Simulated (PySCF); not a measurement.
Gas-phase reaction: 2 GaH(CH₃)₂ + 2 C₂H₆ → Ga₂H₆ + 2 C₄H₁₀ (isobutane)

Method: PySCF energies plus ideal-gas RRHO corrections (1 bar). † marks an energy on the PBE0/def2-TZVP geometry and frequencies; other levels use their own. MP2 and CCSD(T) freeze the core. 6-31G* has spherical d functions here. All species are closed-shell singlets. B3LYP is the form with VWN-RPA correlation. Ga: all electrons, no relativistic terms. GaH(CH₃)₂, Ga₂H₆: computed as isolated molecules; such fragments, hydroxides, amides, oligomers or adducts are transient or little studied in the gas. MP2 isn't extrapolated to the basis-set limit. CCSD(T) isn't extrapolated to the basis-set limit.

```json
[
 {"level": "B3LYP/6-31G*", "ΔH°(298 K), kJ": "…"},
 {"level": "BLYP/def2-TZVP†", "ΔH°(298 K), kJ": "53"},
 {"level": "CCSD(T)/def2-SVP†", "ΔH°(298 K), kJ": "-37"},
 {"level": "HF/6-31G*", "ΔH°(298 K), kJ": "24"},
 {"level": "MP2/def2-TZVPP†", "ΔH°(298 K), kJ": "…"},
 {"level": "PBE/def2-TZVP†", "ΔH°(298 K), kJ": "…"},
 {"level": "r2SCAN/def2-TZVP†", "ΔH°(298 K), kJ": "-4"},
 {"level": "LDA/def2-TZVP†", "ΔH°(298 K), kJ": "…"},
 {"level": "ωB97X-V/def2-TZVP†", "ΔH°(298 K), kJ": "-6"}
]
```

Fill in the missing entries.


- B3LYP/6-31G*, ΔH°(298 K), kJ: 19
- MP2/def2-TZVPP†, ΔH°(298 K), kJ: 10
- PBE/def2-TZVP†, ΔH°(298 K), kJ: 13
- LDA/def2-TZVP†, ΔH°(298 K), kJ: -65
